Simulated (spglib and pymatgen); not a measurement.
Space group P6/mmm (No. 191); a = 5.457 Å, b = 5.457 Å, c = 3.148 Å, α = 90.00°, β = 90.00°, γ = 120.00°

```json
[
 {"atom": "Gd", "site": "1b", "symmetry": "6/mmm", "x": "0.0000", "y": "0.0000", "z": "0.5000"},
 {"atom": "B", "site": "2d", "symmetry": "-6m2", "x": "0.3333", "y": "0.6667", "z": "0.5000"},
 {"atom": "Ir", "site": "3f", "symmetry": "mmm", "x": "0.0000", "y": "0.5000", "z": "0.0000"}
]
```

Q: What layers does a cut along (100) meet, and what is the surface unit cell?

A: Surface mesh 3.148 Å × 5.457 Å, angle 90.0°, area 17.18 Å². The stacking repeats (up to a lateral shift) every 4.726 Å. Layers (atoms within 0.1 Å grouped), per mesh:

```json
[
 {"layer": "1", "height (Å)": "0.00", "atoms": "B", "gap to next (Å)": "0.79"},
 {"layer": "2", "height (Å)": "0.79", "atoms": "Ir2", "gap to next (Å)": "0.79"},
 {"layer": "3", "height (Å)": "1.58", "atoms": "B", "gap to next (Å)": "1.58"},
 {"layer": "4", "height (Å)": "3.15", "atoms": "Gd Ir", "gap to next (Å)": "1.58"}
]
```

Structure: Materials Project mp-1077270, relaxed with DFT. Analysis: spglib and pymatgen, 0.01 Å.
